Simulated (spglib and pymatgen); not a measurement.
```
Eu(FeSi)2
1.0
   -1.96284     1.96284     5.13154
    1.96284    -1.96284     5.13154
    1.96284     1.96284    -5.13154
Eu Fe Si
1 2 2
Direct
  0.00000   0.00000   0.00000
  0.75000   0.25000   0.50000
  0.25000   0.75000   0.50000
  0.36415   0.36415   0.00000
  0.63585   0.63585   0.00000
```

Problem. Give the reciprocal lattice vectors (with 2π) and the volume of the Brillouin zone.

Solution. rows in 1/Å:
```
0.0000  1.6005  0.6122
1.6005  0.0000  0.6122
1.6005  1.6005  0.0000
```

Zone volume 3.137 Å⁻³.

Problem. How many irreducible k-points remain of a Γ-centred 12×12×12 mesh, with time reversal?

Solution. 163 of 1728.

Problem. Give a standard band path and its points in this reciprocal basis.

Solution. This is not unique; one that fits is the path of Hinuma et al. (seekpath, lattice type tI2): Γ–X, X–P, P–N, N–Γ, Γ–M, M–S, S_0–Γ, X–R, G–M.

```tsv
point	k1	k2	k3
Γ	0.0000	0.0000	0.0000
X	0.0000	0.0000	0.5000
P	0.2500	0.2500	0.2500
N	0.0000	0.5000	0.0000
M	0.5000	0.5000	-0.5000
S	0.2866	0.7134	-0.2866
S_0	-0.2866	0.2866	0.2866
R	-0.0732	0.0732	0.5000
G	0.5000	0.5000	-0.0732
```

The structure is the DFT-relaxed one (GGA, GGA+U or r2SCAN) of Materials Project entry mp-582357. Analysis: spglib and pymatgen, 0.01 Å.
